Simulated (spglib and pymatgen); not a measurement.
Space group R3m, hexagonal axes (No. 160); a = b = 6.3016 Å, c = 7.9663 Å, α = β = 90.00°, γ = 120.00°

```csv
atom,site,symmetry,x,y,z
Tl,3a,3m,0.0000,0.0000,0.0087
I,3a,3m,0.0000,0.0000,0.5019
O,9b,.m,0.1862,0.3724,0.2757
```

Q: Decompose the zone-centre vibrations into irreducible representations and say which are IR or Raman active.

A: Point group 3m, 5 atoms in the primitive cell, 15 modes. Γ = 4A1 + A2 + 5E. Acoustic: A1 + E. IR active: 3A1 + 4E. Raman active: 3A1 + 4E. Silent: A2. (Labels as in phonopy's character tables, standard setting.)

Coordinates from mp-22981 of the Materials Project (computed, not measured). By spglib and pymatgen, symprec 0.01 Å.
